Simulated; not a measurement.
## MgCoF6: paramagnetic NMR shifts

Wanted: contact shifts and dipolar anisotropies of 19F and 25Mg in paramagnetic MgCoF6 at 320 K.

Main program and level: unnamed code; DFT, PBEsol+U, plane-wave PAW, default files (PAW set soft_2), collinear spin, scalar-relativistic.

## 1. Starting point

The structure is trigonal, space group R-3 (No. 148). The conventional cell has a = 5.018 Å, b = 5.018 Å, c = 13.294 Å, α = 90.00°, β = 90.00°, γ = 120.00°. Nearest to Co lie 6 F at 1.85 Å. Nearest to Mg lie 6 F at 1.98 Å. Nearest to F lie 1 Co at 1.85 Å and 1 Mg at 1.98 Å. F has 1 Co at 1.85 Å and 1 Mg at 1.98 Å nearest. Nearest to F lie 1 Co at 1.85 Å and 1 Mg at 1.98 Å. Farther neighbours and most contacts between anions are not listed.

The cell is a computed entry of the Materials Project; it need not be the form that is stable at ambient conditions. The run's cell holds 16 atoms, a multiple of the primitive cell, so that one ion can be reversed against another. The atoms were relaxed beforehand at this level of theory at fixed cell, with all moments parallel.

## 2. All moments parallel

The hyperfine field is read from the state with all Co moments parallel, which stands for the saturated paramagnet. A Hubbard U holds the open shell closer to the ion than the plain functional does, which changes how much spin reaches the ligands.

Input file input.yaml:

```yaml
crystal:
  lattice:
    - [-2.50919848, 4.34605925, 0.0]
    - [-10.0367939, 0.0, 0.0]
    - [-2.50919848, 1.44868642, 4.4313753]
  atoms:
    - { symbol: Co, position: [0.0, 0.0, 0.0], spin: 5.0 }
    - { symbol: Co, position: [0.0, 0.5, 0.0], spin: 5.0 }
    - { symbol: Mg, position: [0.5, 0.25, 0.5] }
    - { symbol: Mg, position: [0.5, 0.75, 0.5] }
    - { symbol: F, position: [0.2398816984, 0.4388907076, 0.2413132837] }
    - { symbol: F, position: [0.2398816984, 0.9388907076, 0.2413132837] }
    - { symbol: F, position: [0.3589773486, 0.3800577774, 0.7586911164] }
    - { symbol: F, position: [0.3589773486, 0.8800577774, 0.7586911164] }
    - { symbol: F, position: [0.1222166654, 0.1794897218, 0.7586887938] }
    - { symbol: F, position: [0.1222166654, 0.6794897218, 0.7586887938] }
    - { symbol: F, position: [0.7601183016, 0.0611092924, 0.7586867163] }
    - { symbol: F, position: [0.7601183016, 0.5611092924, 0.7586867163] }
    - { symbol: F, position: [0.8777833346, 0.3205102782, 0.2413112062] }
    - { symbol: F, position: [0.8777833346, 0.8205102782, 0.2413112062] }
    - { symbol: F, position: [0.6410226514, 0.1199422226, 0.2413088836] }
    - { symbol: F, position: [0.6410226514, 0.6199422226, 0.2413088836] }
magnetization:
  spin_polarized: true
kpoints:
  mp_grid: { grid: [6, 3, 6] }
scf:
  lower_state_search: "off"
  occupations: { method: fermi_dirac, width: 0.02 }
hamiltonian:
  xc: pbesol
  hubbard: [{ species: Co, l: d, u_eff: 3.3 }]
output:
  efg:
    contact_densities: true
    quadrupole_moments_barn: { Co: 0.42, Mg: 0.1994 }
  forces: false
  write_density: true
  write_potential: true
  elf: true
  volumetric_format: npy
```

Launch:

```bash
$ dft run input.yaml --threads 4 --pin off --max-ram 8192MiB --backend cpu --events-out ev --progress --plain --runs-dir out
```

Numbers of over 12 decimals in the logs are rounded to 6 here.

What it wrote:

```text
[a pick of lines, long numbers rounded; other set-up, energy and force rows are left out]
Functional definition: PBEsol
Crystal: 16 atoms, lattice volume = 193.299 Å³
Basis set: ecut = 420 eV, 3797 PW (Γ)
Symmetry: 4 space group operations
Magnetic group: BNS 148.17 (UNI 1247), of the structure as read, at distance tolerance 5.8e-5 Å
k-points: 56 of 108
Functional: x = pbesol(κ = 0.804, μ = 0.123457), c = pbesol(β = 0.046)
SCF iter   1: F=—  HF=-23644.505127 eV  |F-HF|=—  |Δ(HF+E_count)|=         —  Δρ=4.31e-1 (↑6.85e-2 ↓4.31e-1)  dr2=3.30e2  dr2_m=7.69e1  M=3.322 μB ∫|m|=3.357 μB  β_m=0.30  ethr=3.10e-3  ⟨swp⟩=6.0  Hψ=40759  notcnv=0  defer=167
preconditioner: auto → Kerker (q_TF=auto, 2.579 Å⁻¹)  [metal: Δε(μ)=0.003 eV  Ē_g=17.501 eV  σ=0.020 eV  W_gap=0.03  n_scr=56 (ndim 8)  ℏωp=27.5 eV  f_vac=0.114  D(μ)=37.07/eV (n_scr^D=666)]
SCF iter   2: F=—  HF=-23619.048861 eV  |F-HF|=—  |Δ(HF+E_count)|=    2.55e1  Δρ=1.46e-1 (↑6.49e-2 ↓1.46e-1)  dr2=4.05e1  dr2_m=4.75e0  M=10.000 μB ∫|m|=10.000 μB  β_m=1.00  ethr=3.10e-3  ⟨swp⟩=4.0  Hψ=24817  notcnv=0  defer=1124
preconditioner: auto → Resta (q_TF=auto, 2.579 Å⁻¹)  ε∞=3.4  [insulator: Δε(μ)=1.501 eV  Ē_g=17.759 eV  σ=0.020 eV  W_gap=1.00  n_scr=56 (ndim 8)  ℏωp=27.5 eV  f_vac=0.102  D(μ)=0.00/eV (n_scr^D=0)  ε∞_Penn≈3.4]
SCF iter   3: F=—  HF=-23612.099947 eV  |F-HF|=—  |Δ(HF+E_count)|=    6.95e0  Δρ=5.86e-2 (↑5.86e-2 ↓3.86e-2)  dr2=8.87e0  dr2_m=3.29e-1  M=10.000 μB ∫|m|=10.017 μB  β_m=0.30  ethr=3.10e-3  ⟨swp⟩=2.9  Hψ=20970  notcnv=0  defer=1459
SCF iter   4: F=—  HF=-23616.197105 eV  |F-HF|=—  |Δ(HF+E_count)|=    4.10e0  Δρ=1.92e-1 (↑1.42e-2 ↓1.92e-1)  dr2=5.64e1  dr2_m=1.65e1  M=8.834 μB ∫|m|=8.852 μB  β_m=0.30  ethr=3.10e-3  ⟨swp⟩=3.6  Hψ=23853  notcnv=0  defer=1448
SCF iter   5: F=—  HF=-23613.713606 eV  |F-HF|=—  |Δ(HF+E_count)|=    2.48e0  Δρ=3.81e-2 (↑1.21e-2 ↓3.81e-2)  dr2=1.98e0  dr2_m=9.25e-1  M=10.000 μB ∫|m|=10.053 μB  β_m=1.00  ethr=3.10e-3  ⟨swp⟩=3.0  Hψ=19667  notcnv=0  defer=1449
SCF iter   6: F=—  HF=-23613.830315 eV  |F-HF|=—  |Δ(HF+E_count)|=   1.17e-1  Δρ=3.08e-2 (↑1.75e-2 ↓3.08e-2)  dr2=3.94e0  dr2_m=8.04e-2  M=10.000 μB ∫|m|=10.075 μB  β_m=1.00  ethr=1.43e-3  ⟨swp⟩=1.5  Hψ=12208  notcnv=0  defer=1449
SCF iter   7: F=—  HF=-23613.972813 eV  |F-HF|=—  |Δ(HF+E_count)|=   1.42e-1  Δρ=2.22e-2 (↑2.18e-2 ↓2.22e-2)  dr2=3.17e0  dr2_m=3.17e-4  M=10.000 μB ∫|m|=10.076 μB  β_m=0.30  ethr=1.43e-3  ⟨swp⟩=2.0  Hψ=10008  notcnv=0  defer=1449
SCF iter   8: F=—  HF=-23613.893764 eV  |F-HF|=—  |Δ(HF+E_count)|=   7.90e-2  Δρ=4.02e-2 (↑8.21e-3 ↓4.02e-2)  dr2=1.53e0  dr2_m=1.00e0  M=10.000 μB ∫|m|=10.070 μB  β_m=0.24  ethr=1.43e-3  ⟨swp⟩=2.6  Hψ=17998  notcnv=0  defer=1445
SCF iter   9: F=—  HF=-23613.804956 eV  |F-HF|=—  |Δ(HF+E_count)|=   8.88e-2  Δρ=1.01e-2 (↑1.01e-2 ↓1.00e-2)  dr2=1.02e-2  dr2_m=1.73e-1  M=10.000 μB ∫|m|=10.077 μB  β_m=0.17  ethr=1.11e-3  ⟨swp⟩=2.0  Hψ=12471  notcnv=0  defer=1445
SCF iter  10: F=—  HF=-23613.881649 eV  |F-HF|=—  |Δ(HF+E_count)|=   7.67e-2  Δρ=9.33e-3 (↑7.26e-3 ↓9.33e-3)  dr2=5.68e-3  dr2_m=1.20e-1  M=10.000 μB ∫|m|=10.084 μB  β_m=0.40  ethr=7.43e-6  ⟨swp⟩=2.0  Hψ=17270  notcnv=0  defer=1445
SCF iter  11: F=—  HF=-23613.966095 eV  |F-HF|=—  |Δ(HF+E_count)|=   8.44e-2  Δρ=3.31e-3 (↑7.66e-4 ↓3.31e-3)  dr2=1.22e-2  dr2_m=7.08e-3  M=10.000 μB ∫|m|=10.102 μB  β_m=0.66  ethr=4.11e-6  ⟨swp⟩=3.0  Hψ=20767  notcnv=0  defer=1445
SCF iter  12: F=—  HF=-23613.966017 eV  |F-HF|=—  |Δ(HF+E_count)|=   7.78e-5  Δρ=3.11e-4 (↑1.76e-4 ↓3.11e-4)  dr2=1.12e-4  dr2_m=6.64e-5  M=10.000 μB ∫|m|=10.106 μB  β_m=0.69  ethr=4.11e-6  ⟨swp⟩=2.0  Hψ=13686  notcnv=0  defer=1445
SCF iter  13: F=—  HF=-23613.966169 eV  |F-HF|=—  |Δ(HF+E_count)|=   1.52e-4  Δρ=7.65e-4 (↑5.38e-5 ↓7.65e-4)  dr2=1.03e-3  dr2_m=2.36e-4  M=10.000 μB ∫|m|=10.107 μB  β_m=0.69  ethr=8.12e-8  ⟨swp⟩=2.1  Hψ=16067  notcnv=0  defer=1445
SCF iter  14: F=—  HF=-23613.966100 eV  |F-HF|=—  |Δ(HF+E_count)|=   6.90e-5  Δρ=7.30e-5 (↑3.57e-5 ↓7.30e-5)  dr2=9.57e-6  dr2_m=2.60e-6  M=10.000 μB ∫|m|=10.107 μB  β_m=0.68  ethr=8.12e-8  ⟨swp⟩=2.0  Hψ=15355  notcnv=0  defer=1445
SCF iter  15: F=—  HF=-23613.965908 eV  |F-HF|=—  |Δ(HF+E_count)|=   1.92e-4  Δρ=3.55e-5 (↑1.60e-5 ↓3.55e-5)  dr2=2.17e-6  dr2_m=6.57e-7  M=10.000 μB ∫|m|=10.107 μB  β_m=0.66  ethr=6.93e-9  ⟨swp⟩=2.0  Hψ=14070  notcnv=0  defer=1445
SCF iter  16: F=—  HF=-23613.965908 eV  |F-HF|=—  |Δ(HF+E_count)|=   2.72e-7  Δρ=2.14e-5 (↑1.04e-5 ↓2.14e-5)  dr2=1.16e-6  dr2_m=1.08e-7  M=10.000 μB ∫|m|=10.107 μB  β_m=0.63  ethr=1.57e-9  ⟨swp⟩=2.0  Hψ=14036  notcnv=0  defer=1445
SCF iter  17: F=—  HF=-23613.965908 eV  |F-HF|=—  |Δ(HF+E_count)|=   5.82e-8  Δρ=1.28e-5 (↑2.05e-6 ↓1.28e-5)  dr2=2.72e-7  dr2_m=7.42e-8  M=10.000 μB ∫|m|=10.107 μB  β_m=0.63  ethr=8.37e-10  ⟨swp⟩=2.0  Hψ=12574  notcnv=0  defer=1445
SCF iter  18: F=—  HF=-23613.965908 eV  |F-HF|=—  |Δ(HF+E_count)|=  4.37e-11  Δρ=8.28e-6 (↑9.75e-7 ↓8.28e-6)  dr2=1.16e-7  dr2_m=3.21e-8  M=10.000 μB ∫|m|=10.107 μB  β_m=0.81  ethr=7.25e-11  ⟨swp⟩=10.7  Hψ=38316  notcnv=0
SCF iter  19: F=-23613.965908 eV  HF=-23613.965908 eV  |F-HF|=1.15e-8  |Δ(HF+E_count)|=   3.52e-9  Δρ=2.71e-6 (↑2.09e-7 ↓2.71e-6)  dr2=1.31e-8  dr2_m=3.06e-9  M=10.000 μB ∫|m|=10.107 μB  ethr=7.25e-11  ⟨swp⟩=2.0  Hψ=16045  notcnv=0
SCF 1 converged in 19 iterations: F = -23613.965908 eV  dr2 = 1.31e-8
SCF converged after 19 iterations
Magnetization: 10.0000 μB (74.0000 up, 64.0000 down)
Absolute magnetization: 10.1069 μB (∫|ρ↑−ρ↓|, with the PAW one-centre terms)
Per-site moments (μB) at R_I (Å): [(3.296713, 0.764454), (3.296713, 0.764454), (0.00657825, 0.818038), (0.00657825, 0.818038), (0.228291, 0.764456), (0.228291, 0.764456), (0.228292, 0.764454), (0.228292, 0.764454), (0.228292, 0.764459), (0.228292, 0.764459), (0.228291, 0.764456), (0.228291, 0.764456), (0.228292, 0.764459), (0.228292, 0.764459), (0.228292, 0.764454), (0.228292, 0.764454)]
Free energy (F): -23613.965908 eV
Fermi energy:    1.803876 eV
--- PAW observables at the nuclei: V_zz in 10²¹ V/m², potentials from the cell's mean, atoms counted from 1 ---
  atom   1  Co V_zz =    -0.884375   η = 0.0005   by run symmetry: allowed   C_q = -8.9813 MHz
            electrostatic potential = -3373.149265 V   contact ρ = 114443.550486 e/Å³   contact ρ_s (e/Å³): all electrons -4.671463, valence +4.955282
  atom   2  Co V_zz =    -0.884375   η = 0.0005   by run symmetry: allowed   C_q = -8.9813 MHz
            electrostatic potential = -3373.149265 V   contact ρ = 114443.550486 e/Å³   contact ρ_s (e/Å³): all electrons -4.671463, valence +4.955282
  atom   3  Mg V_zz =    -0.100630   η = 0.0011   by run symmetry: allowed   C_q = -0.4852 MHz
            electrostatic potential = -1099.048913 V   contact ρ = 7760.687752 e/Å³   contact ρ_s (e/Å³): all electrons +0.205335, valence +0.200495
  atom   4  Mg V_zz =    -0.100630   η = 0.0011   by run symmetry: allowed   C_q = -0.4852 MHz
            electrostatic potential = -1099.048913 V   contact ρ = 7760.687752 e/Å³   contact ρ_s (e/Å³): all electrons +0.205335, valence +0.200495
  atom   5  F  V_zz =    +9.864155   η = 0.0744   by run symmetry: allowed
            electrostatic potential = -734.218438 V   contact ρ = 3109.936990 e/Å³   contact ρ_s (e/Å³): all electrons +0.549254, valence +1.025585
  atom   6  F  V_zz =    +9.864155   η = 0.0744   by run symmetry: allowed
            electrostatic potential = -734.218438 V   contact ρ = 3109.936990 e/Å³   contact ρ_s (e/Å³): all electrons +0.549254, valence +1.025585
  atom   7  F  V_zz =    +9.864053   η = 0.0744   by run symmetry: allowed
            electrostatic potential = -734.218449 V   contact ρ = 3109.937036 e/Å³   contact ρ_s (e/Å³): all electrons +0.549245, valence +1.025578
  atom   8  F  V_zz =    +9.864053   η = 0.0744   by run symmetry: allowed
            electrostatic potential = -734.218449 V   contact ρ = 3109.937036 e/Å³   contact ρ_s (e/Å³): all electrons +0.549245, valence +1.025578
  atom   9  F  V_zz =    +9.864240   η = 0.0743   by run symmetry: allowed
            electrostatic potential = -734.218557 V   contact ρ = 3109.937054 e/Å³   contact ρ_s (e/Å³): all electrons +0.549223, valence +1.025550
  atom  10  F  V_zz =    +9.864240   η = 0.0743   by run symmetry: allowed
            electrostatic potential = -734.218557 V   contact ρ = 3109.937054 e/Å³   contact ρ_s (e/Å³): all electrons +0.549223, valence +1.025550
  atom  11  F  V_zz =    +9.864155   η = 0.0744   by run symmetry: allowed
            electrostatic potential = -734.218438 V   contact ρ = 3109.936990 e/Å³   contact ρ_s (e/Å³): all electrons +0.549254, valence +1.025585
  atom  12  F  V_zz =    +9.864155   η = 0.0744   by run symmetry: allowed
            electrostatic potential = -734.218438 V   contact ρ = 3109.936990 e/Å³   contact ρ_s (e/Å³): all electrons +0.549254, valence +1.025585
  atom  13  F  V_zz =    +9.864240   η = 0.0743   by run symmetry: allowed
            electrostatic potential = -734.218557 V   contact ρ = 3109.937054 e/Å³   contact ρ_s (e/Å³): all electrons +0.549223, valence +1.025550
  atom  14  F  V_zz =    +9.864240   η = 0.0743   by run symmetry: allowed
            electrostatic potential = -734.218557 V   contact ρ = 3109.937054 e/Å³   contact ρ_s (e/Å³): all electrons +0.549223, valence +1.025550
  atom  15  F  V_zz =    +9.864053   η = 0.0744   by run symmetry: allowed
            electrostatic potential = -734.218449 V   contact ρ = 3109.937036 e/Å³   contact ρ_s (e/Å³): all electrons +0.549245, valence +1.025578
  atom  16  F  V_zz =    +9.864053   η = 0.0744   by run symmetry: allowed
            electrostatic potential = -734.218449 V   contact ρ = 3109.937036 e/Å³   contact ρ_s (e/Å³): all electrons +0.549245, valence +1.025578
--- Band table (eV; the first three rows and the last of 112) ---
  k-point 0 ↑: bands = ["-97.6644", "-97.6644", "-69.3810", "-69.3810", "-60.9122", "-60.9122", "-60.9122", "-60.9122", "-60.8606", "-60.8606", "-36.3427", "-36.3426", "-36.3426", "-36.3426", "-36.3378", "-36.3378", "-19.9769", "-19.6712", "-19.3982", "-19.1892", "-19.1444", "-19.1389", "-19.1389", "-19.1030", "-19.0865", "-19.0675", "-19.0675", "-19.0424", "-5.6604", "-5.6232", "-5.5722", "-5.5722", "-5.2585", "-5.2 [...]
  k-point 1 ↑: bands = ["-97.6645", "-97.6644", "-69.3811", "-69.3810", "-60.9122", "-60.9122", "-60.9122", "-60.9122", "-60.8606", "-60.8606", "-36.3427", "-36.3426", "-36.3426", "-36.3426", "-36.3378", "-36.3378", "-19.9288", "-19.6683", "-19.3759", "-19.1841", "-19.1598", "-19.1556", "-19.1434", "-19.1434", "-19.0959", "-19.0635", "-19.0635", "-19.0532", "-5.6963", "-5.6301", "-5.5941", "-5.5941", "-5.2581", "-5.2 [...]
  k-point 2 ↑: bands = ["-97.6645", "-97.6644", "-69.3811", "-69.3810", "-60.9122", "-60.9122", "-60.9122", "-60.9122", "-60.8606", "-60.8606", "-36.3427", "-36.3426", "-36.3426", "-36.3426", "-36.3379", "-36.3378", "-19.8022", "-19.6604", "-19.3246", "-19.3038", "-19.1929", "-19.1560", "-19.1512", "-19.1512", "-19.1206", "-19.0808", "-19.0565", "-19.0565", "-5.8105", "-5.6390", "-5.6390", "-5.5977", "-5.2700", "-5.2 [...]
  k-point 55 ↓: bands = ["-93.3046", "-93.3045", "-69.3750", "-69.3750", "-56.6561", "-56.6560", "-56.6560", "-56.6560", "-56.6334", "-56.6334", "-36.3344", "-36.3344", "-36.3344", "-36.3344", "-36.3304", "-36.3303", "-19.2733", "-19.1961", "-18.9229", "-18.8542", "-18.7226", "-18.7165", "-18.7148", "-18.6912", "-18.6230", "-18.6073", "-18.5841", "-18.5821", "-3.0759", "-2.9686", "-2.8135", "-2.7481", "-2.5077", "-2. [...]
Occupation matrices written to <dir>
```

Run time: 63 s. Hardware: 4 threads of Arm Neoverse V1, shared host; peak memory 1.8 GiB.

The cell holds 10.00 μB on 2 Co, so S = 2.50. The contact field is B = (2μ₀/3) μB ρ_s, 7.769 T for 1 e/Å³, and A_iso = γB/(2πS) sums over all ions. The valence part leaves out the polarisation of the shells that the files keep in the core (H has none; for Li and Na most or all inner electrons count as valence):

| site | atom | atoms in cell | links to Co | field (T) | valence part (T) | A_iso (MHz) |
| --- | --- | --- | --- | --- | --- | --- |
| F | 5 | 12 | bonded to 1 Co at 1.85 Å | 4.27 | 7.97 | 68.4 |
| Mg | 3 | 2 | 6 Co through links of 144° (6) | 1.60 | 1.56 | -1.66 |

Spin density in the ab plane at fractional z = 0.241, with atoms of F within 0.2 Å of it.

Ten even steps from '0' (0.00 e/Å³) to '9' (0.50 e/Å³), each cell a mean:
```
00562000000000
00496100000000
00022100000210
00000000000493
10000000000285
00000000000022
00000000000000
00000001210000
00000001772000
00000000385000
00000000011000
00100000000000
00562000000000
00496100000000
00022100000210
00000000000593
10000000000285
00000000000012
00000000000000
00000001210000
00000001672000
00000000385000
00000000011000
00100000000000
```
Columns run along a (5.0 Å), rows up along b (10.0 Å). Atoms in or near the plane, at fractional coordinates: F at (0.24, 0.44), F at (0.24, 0.94), F at (0.88, 0.32), F at (0.88, 0.82), F at (0.64, 0.12), F at (0.64, 0.62).

[end of part 1 of 2]

[Logs are printed without paths, hosts, clocks, repeated set-up lines and the standing remarks that a program may print on its own settings, such as how far it seeks lower states.]

[Hosts, paths, dates, database ids (printed as entryN), source tags and the programs' standing remarks are cut or masked in the printed files.]
